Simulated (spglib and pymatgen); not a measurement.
# YbAl₂: a form to analyse

A powder of YbAl2 is cubic.

Simulated powder pattern, Cu Kα, λ = 1.54184 Å (kinematic, ideal powder, no thermal factors, no anomalous dispersion; the 18 strongest lines at most, above 1 %, up to 2θ = 90°):

| 2θ (°) | I/Imax (%) |
|---|---|
| 19.28 | 64 |
| 31.74 | 100 |
| 37.41 | 97 |
| 39.14 | 3.6 |
| 45.51 | 9.2 |
| 49.85 | 18 |
| 56.55 | 40 |
| 60.32 | 32 |
| 66.32 | 21 |
| 69.78 | 13 |
| 75.40 | 17 |
| 78.70 | 11 |
| 79.79 | 1.3 |
| 84.12 | 2.2 |
| 87.34 | 7.8 |

Problem. What lattice and cell parameters give these lines?

Solution. With 1/d² = (h² + k² + l²)/a², the values of sin²θ stand in the ratios 3 : 8 : 11 : 12 : 16 : 19 : 24 : 27 : 32 : 35 : 40 : 43 : 44 : 48 : 51. Centring F, a = 7.9730 Å, b = 7.9730 Å, c = 7.9730 Å, α = 90.00°, β = 90.00°, γ = 90.00°. Lines: 19.28° (111), 31.74° (220), 37.41° (311), 39.14° (222), 45.51° (400), 49.85° (331), 56.55° (422), 60.32° (511)+(333), 66.32° (440), 69.78° (531), 75.40° (620), 78.70° (533), 79.79° (622), 84.12° (444), 87.34° (711)+(551). The structure behind the pattern has space group Fd-3m, origin choice 1 (No. 227); the lines alone need not fix it.

Structure: Materials Project mp-969, relaxed with DFT. Worked out with spglib and pymatgen to 0.01 Å.
